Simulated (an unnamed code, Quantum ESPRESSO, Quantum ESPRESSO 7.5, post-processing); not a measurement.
## Ballistic transmission: C6 chain between two Bi chains

How well does the junction conduct in the ballistic limit? It is: C6 chain between two Bi chains.

Calculated with Quantum ESPRESSO 7.5; plane-wave DFT, LDA, PseudoDojo norm-conserving pseudopotentials (cross-check by the unnamed code with PAW datasets).

Most raw output is cut from this account.

## Step 1: The starting structure

The cell holds 14 atoms: 8 Bi and 6 C. Cell: a = 7.500 Å, b = 7.500 Å, c = 30.755 Å, α = 90.0°, β = 90.0°, γ = 90.0°. Regions: left lead, 4 atoms (4 Bi); channel, 6 atoms (6 C); right lead, 4 atoms (4 Bi). Vacuum lies along a and b. The structure is stacked along c, and the current runs across the ab planes.

## Step 2: Self-consistent run

One periodic cell holds a stretch of lead, the junction and more lead; the atoms stay as built.

Input file scf.in:

```
&control
  prefix = 'scf'
  outdir = './out'
  pseudo_dir = './pseudo'
  calculation = 'scf'
  tprnfor = .true.
/
&system
  ibrav = 0
  nat = 14
  ntyp = 2
  ecutwfc = 74
  ecutrho = 296
  occupations = 'smearing'
  smearing = 'mv'
  degauss = 0.01
/
&electrons
  conv_thr = 1e-07
  mixing_beta = 0.25
  electron_maxstep = 120
  mixing_mode = 'local-TF'
/
ATOMIC_SPECIES
  Bi  208.9804  Bi.dojo-sr-lda-0.4.1-standard.upf
  C   12.0110  C.dojo-sr-lda-0.4.1-standard.upf
CELL_PARAMETERS angstrom
  7.50000000000000 0.00000000000000 0.00000000000000
  0.00000000000000 7.50000000000000 0.00000000000000
  0.00000000000000 0.00000000000000 30.75460000000000
ATOMIC_POSITIONS crystal
  Bi  0.500000000000 0.500000000000 0.000000000000
  Bi  0.500000000000 0.500000000000 0.094294837195
  Bi  0.500000000000 0.500000000000 0.188589674390
  Bi  0.500000000000 0.500000000000 0.282884511585
  C   0.500000000000 0.500000000000 0.349290837793
  C   0.500000000000 0.500000000000 0.389284854949
  C   0.500000000000 0.500000000000 0.432855572825
  C   0.500000000000 0.500000000000 0.472849589980
  C   0.500000000000 0.500000000000 0.516420307856
  C   0.500000000000 0.500000000000 0.556414325012
  Bi  0.500000000000 0.500000000000 0.622820651220
  Bi  0.500000000000 0.500000000000 0.717115488415
  Bi  0.500000000000 0.500000000000 0.811410325610
  Bi  0.500000000000 0.500000000000 0.905705162805
K_POINTS automatic
  1 1 3 0 0 0
```

Run with:

```sh
$ OMP_NUM_THREADS=1 mpirun -n 4 pw.x -nk 1 -in scf.in > scf.out
```

Read from the output:

| Property | Result |
| --- | --- |
| free energy | -18795.7445 eV |
| Fermi energy | -2.197 eV |

The run needed 17 iterations to bring the estimated error under 1e-07 Ry; the largest force on any atom, held or free, is 2.96 eV/Å.

## Step 3: The open system

prefixt takes both regions from one run: the lead from 0 to bdl, the scattering region from bdl to bds (units of alat). ikind = 1 puts the same lead on both sides. The program's T_tot counts both spins in a run without spin; the tables below give T per spin.

Input file cond.in:

```
&inputcond
  outdir = './out'
  prefixt = 'scf'
  tran_file = 'cond.dat'
  bdl = 0.7733333333
  bds = 4.1006133333
  ikind = 1
  ewind = 4.0
  epsproj = 1e-05
  nz1 = 7
  energy0 = 2.0
  denergy = -0.1
/
1
  0.00000000 0.00000000 1.00000000
41
```

Run with:

```sh
$ OMP_NUM_THREADS=1 mpirun -n 4 pwcond.x -in cond.in > cond.out
```

Read from the output:

```
lead channels at the Fermi level, one spin : 3
transmission at the Fermi level, one spin  : 1.533
conductance                                : 1.533 G₀
```

Per spin. The open channels by energy, zero at the Fermi level:

energy (eV), open channels and a bar from the least value:
```
    -2.00       1.00 
    -1.80       1.00 
    -1.60       1.00 
    -1.40       3.00 ##############################
    -1.20       3.00 ##############################
    -1.00       3.00 ##############################
    -0.90       3.00 ##############################
    -0.70       3.00 ##############################
    -0.50       3.00 ##############################
    -0.30       1.00 
    -0.10       3.00 ##############################
     0.00       3.00 ##############################
     0.10       3.00 ##############################
     0.30       3.00 ##############################
     0.50       3.00 ##############################
     0.70       3.00 ##############################
     0.90       3.00 ##############################
     1.00       3.00 ##############################
     1.20       3.00 ##############################
     1.40       2.00 ###############
     1.60       3.00 ##############################
     1.80       1.00 
     2.00       1.00
```

Per spin. Transmission against energy, zero at the Fermi level:

| energy (eV) | transmission |
| --- | --- |
| -2.00 | 6.6e-6 |
| -1.90 | 6.5e-6 |
| -1.80 | 6.4e-6 |
| -1.70 | 6.4e-6 |
| -1.60 | 6.3e-6 |
| -1.50 | 0.0664 |
| -1.40 | 0.374 |
| -1.20 | 0.728 |
| -1.10 | 0.865 |
| -1.00 | 0.937 |
| -0.90 | 0.938 |
| -0.80 | 0.903 |
| -0.70 | 0.870 |
| -0.60 | 0.853 |
| -0.50 | 0.845 |
| -0.40 | 0.724 |
| -0.30 | 6.2e-6 |
| -0.20 | 1.37 |
| -0.10 | 1.45 |
| 0.00 | 1.53 |
| 0.10 | 1.58 |
| 0.20 | 1.59 |
| 0.30 | 1.55 |
| 0.40 | 1.49 |
| 0.50 | 1.41 |
| 0.60 | 1.34 |
| 0.70 | 1.26 |
| 0.80 | 1.19 |
| 0.90 | 1.12 |
| 1.00 | 1.04 |
| 1.10 | 0.939 |
| 1.20 | 0.821 |
| 1.40 | 0.535 |
| 1.50 | 0.374 |
| 1.60 | 0.200 |
| 1.70 | 6.4e-6 |
| 1.80 | 6.6e-6 |
| 1.90 | 6.8e-6 |
| 2.00 | 7.0e-6 |

At no point does T exceed the number of channels. That doesn't clear the run: at some energies its lead has fewer channels than the second code's.

## Step 4: The open system, with epsproj = 0.001

How much does a setting matter? One run is repeated with a change.

cond.w.in, as its differences from the input of step 3:

```diff
@@ -3,3 +3,3 @@
   prefixt = 'scf'
-  tran_file = 'cond.dat'
+  tran_file = 'cond.w.dat'
   bdl = 0.7733333333
@@ -8,3 +8,3 @@
   ewind = 4.0
-  epsproj = 1e-05
+  epsproj = 0.001
   nz1 = 7
```

Run with:

```sh
$ OMP_NUM_THREADS=1 mpirun -n 4 pwcond.x -in cond.w.in > cond.w.out
```

The changed values were drawn from a wide range, not chosen for quality; the comparison shows what they did here together.

Beside the run it was changed from:

```csv
quantity,this run,unchanged run,difference
"transmission at the Fermi level, one spin",1.590,1.533,0.057
"lead channels at the Fermi level, one spin",3,3,0
```

Over all energies T moves by up to 0.27, at -0.9 eV.

The physical values in this table move by up to 3.7 %.

## Step 5: The open system, with kind = 1

Another try, with an input changed as a hurried user might.

cond.bad.in, as its differences from the input of step 3:

```diff
@@ -3,3 +3,3 @@
   prefixt = 'scf'
-  tran_file = 'cond.dat'
+  tran_file = 'cond.bad.dat'
   bdl = 0.7733333333
@@ -10,2 +10,3 @@
   nz1 = 7
+  kind = 1
   energy0 = 2.0
```

Run with:

```sh
$ OMP_NUM_THREADS=1 mpirun -n 4 pwcond.x -in cond.bad.in > cond.bad.out
```

The run ended with an error.

A key was misspelt on purpose.

The message: “do_cond (5010): reading inputcond namelist”. The namelist reader stops at a key that the namelist doesn't hold; the line has to be put right or, where the proper key already stands in the input, deleted.

## Step 6: Cross-check with the unnamed code

As a check, the same structure is run in the unnamed code.

Level of this step: plane-wave DFT, LDA, unnamed-code PAW (unnamed code).

Input file input.yaml:

```yaml
crystal:
  lattice:
    - [7.5, 0.0, 0.0]
    - [0.0, 7.5, 0.0]
    - [0.0, 0.0, 30.7546]
  atoms:
    - { symbol: Bi, position: [0.5, 0.5, 0.0] }
    - { symbol: Bi, position: [0.5, 0.5, 0.0942948372] }
    - { symbol: Bi, position: [0.5, 0.5, 0.1885896744] }
    - { symbol: Bi, position: [0.5, 0.5, 0.2828845116] }
    - { symbol: C, position: [0.5, 0.5, 0.3492908378] }
    - { symbol: C, position: [0.5, 0.5, 0.3892848549] }
    - { symbol: C, position: [0.5, 0.5, 0.4328555728] }
    - { symbol: C, position: [0.5, 0.5, 0.47284959] }
    - { symbol: C, position: [0.5, 0.5, 0.5164203079] }
    - { symbol: C, position: [0.5, 0.5, 0.556414325] }
    - { symbol: Bi, position: [0.5, 0.5, 0.6228206512] }
    - { symbol: Bi, position: [0.5, 0.5, 0.7171154884] }
    - { symbol: Bi, position: [0.5, 0.5, 0.8114103256] }
    - { symbol: Bi, position: [0.5, 0.5, 0.9057051628] }
kpoints:
  mp_grid: { grid: [1, 1, 4] }
hamiltonian:
  xc: lda
scf:
  occupations: { method: fermi_dirac, width: 0.1 }
  convergence: { dr2_threshold: 1.0e-08 }
output:
  transmission:
    leads: [[0, 1]]
    e_range: [-2.0, 2.0]
    de: 0.05
    kmesh: [1, 1]
    reduced_basis: true
  write_potential: true
  write_density: true
  volumetric_format: npy
```

Run with:

```sh
$ dft run input.yaml --threads 4 --pin off --max-ram 8192MiB --backend cpu --events-out ev --progress --plain --runs-dir out
```

Wall time 39 s (4 threads); peak memory 2.6 GiB; 2.4 min of CPU time.

Numbers from this step:

| Item | Value |
| --- | --- |
| free energy | -98122.5634 eV |
| energy at zero smearing | -98122.4010 eV |
| smearing term TS | 0.3249 eV |
| Fermi energy | -2.219 eV |
| symmetry operations | 16 |
| transmission at the Fermi level, one spin | 1.544 |
| step of the lead's Hamiltonian over a period | 99.1 meV |

Per spin. Table of transmission by energy, zero at the Fermi level:

```
energy (eV)  transmission
      -2.00        6.3e-6
      -1.85        6.2e-6
      -1.70        6.2e-6
      -1.60        6.1e-6
      -1.45         0.155
      -1.30         0.581
      -1.15         0.825
      -1.05         0.848
      -0.90         0.829
      -0.75         0.849
      -0.60         0.942
      -0.50          1.04
      -0.35          1.22
      -0.20          1.40
      -0.05          1.52
       0.00          1.54
       0.05          1.56
       0.15          1.57
       0.20          1.57
       0.35          1.52
       0.50          1.42
       0.60          1.35
       0.75          1.21
       0.90          1.07
       1.05         0.931
       1.15         0.835
       1.30         0.683
       1.45         0.500
       1.60         0.232
       1.70        6.2e-6
       1.85        6.4e-6
       2.00        6.7e-6
```

Per spin. Table of open channels by energy, zero at the Fermi level:

```
energy (eV)  open channels
     -2.000              1
     -1.800              1
     -1.600              1
     -1.400              3
     -1.200              3
     -1.000              3
     -0.800              3
     -0.600              3
     -0.400              3
     -0.200              3
      0.000              3
      0.200              3
      0.400              3
      0.600              3
      0.800              3
      1.000              3
      1.200              3
      1.400              3
      1.600              3
      1.800              1
      2.000              1
```

The unnamed code finds T = 1.54 against pwcond's 1.53.

## Step 7: All levels side by side

All levels:

| step | T at the Fermi level (per spin) | conductance (G0) | r.m.s. T(E) from the first | CPU time of the step (s) | peak memory (GiB) |
| --- | --- | --- | --- | --- | --- |
| unnamed code | 1.544 | - | 0 | 142.3 | 2.574 |
| pwcond | 1.533 | 1.533 | 0.2179 | - | - |
| pwcond, changed setting | 1.59 | 1.59 | 0.257 | - | - |

Per spin. Transmission against energy, zero at the Fermi level:

| energy (eV) | unnamed code | pwcond | pwcond, changed setting |
| --- | --- | --- | --- |
| -2.00 | 6.3e-6 | 6.6e-6 | 7.0e-6 |
| -1.90 | 6.2e-6 | 6.5e-6 | 6.9e-6 |
| -1.70 | 6.2e-6 | 6.4e-6 | 6.8e-6 |
| -1.60 | 6.1e-6 | 6.3e-6 | 6.7e-6 |
| -1.40 | 0.290 | 0.374 | 0.522 |
| -1.30 | 0.581 | 0.565 | 0.771 |
| -1.20 | 0.778 | 0.728 | 0.948 |
| -1.00 | 0.842 | 0.937 | 1.19 |
| -0.90 | 0.829 | 0.938 | 1.21 |
| -0.80 | 0.834 | 0.903 | 1.16 |
| -0.60 | 0.942 | 0.853 | 1.03 |
| -0.50 | 1.04 | 0.845 | 0.980 |
| -0.30 | 1.29 | 6.2e-6 | 6.4e-6 |
| -0.20 | 1.40 | 1.37 | 1.44 |
| -0.10 | 1.49 | 1.45 | 1.51 |
| 0.00 | 1.54 | 1.53 | 1.59 |
| 0.10 | 1.57 | 1.58 | 1.66 |
| 0.20 | 1.57 | 1.59 | 1.69 |
| 0.30 | 1.54 | 1.55 | 1.68 |
| 0.50 | 1.42 | 1.41 | 1.58 |
| 0.60 | 1.35 | 1.34 | 1.50 |
| 0.80 | 1.17 | 1.19 | 1.35 |
| 0.90 | 1.07 | 1.12 | 1.27 |
| 1.00 | 0.979 | 1.04 | 1.18 |
| 1.20 | 0.786 | 0.821 | 0.944 |
| 1.30 | 0.683 | 0.684 | 0.793 |
| 1.40 | 0.567 | 0.535 | 0.623 |
| 1.60 | 0.232 | 0.200 | 0.251 |
| 1.70 | 6.2e-6 | 6.4e-6 | 0.0423 |
| 1.90 | 6.5e-6 | 6.8e-6 | 6.8e-6 |
| 2.00 | 6.7e-6 | 7.0e-6 | 7.0e-6 |

## Step 8: By hand

G = 1.53 × 77.48 µS = 119 µS a cell, a resistance of 8.42 kΩ.

## Step 9: Summary of results

| Property | Result |
| --- | --- |
| conductance from T at the Fermi level, a cell (G₀ = 2e²/h) | 1.53 G₀ |
| lead channels per spin | 3.00 |
| the same conductance by the unnamed code | 1.54 G₀ |

**Reading.** The junction conducts 1.53 G₀ a cell at the Fermi level (LDA, PseudoDojo norm-conserving). At the Fermi level the junction passes 51 % of what the leads offer. At the Fermi level pwcond and the unnamed code differ by 0.65 %, a close match. The unnamed code finds a step of 99 meV across the lead's period inside the junction cell: the lead is too short to be bulk-like, which bears on both codes. Over -2 to 2 eV, T lies between 6.2e-6 and 1.6 per spin. pwcond's lead, cut out of the junction cell, has fewer channels than the unnamed code's near -0.3 and 1.4 eV, so its T is in doubt there. The geometry is as built, not relaxed, and the leads are short. Spin-orbit coupling is left out; depending on the atoms that carry the levels of interest, it can split and shift them by tenths of an eV to an eV or more.

[Logs are printed without paths, hosts, clocks, repeated set-up lines and the standing remarks that a program may print on its own settings, such as how far it seeks lower states.]

[Hosts, paths, dates, database ids (printed as entryN), source tags and the programs' standing remarks are cut or masked in the printed files.]

[Maps of the electrostatic potential energy from the unnamed code leave out the sawtooth potential of an applied field or a dipole correction, so their vacuum need not be flat; planar profiles and work functions include it.]
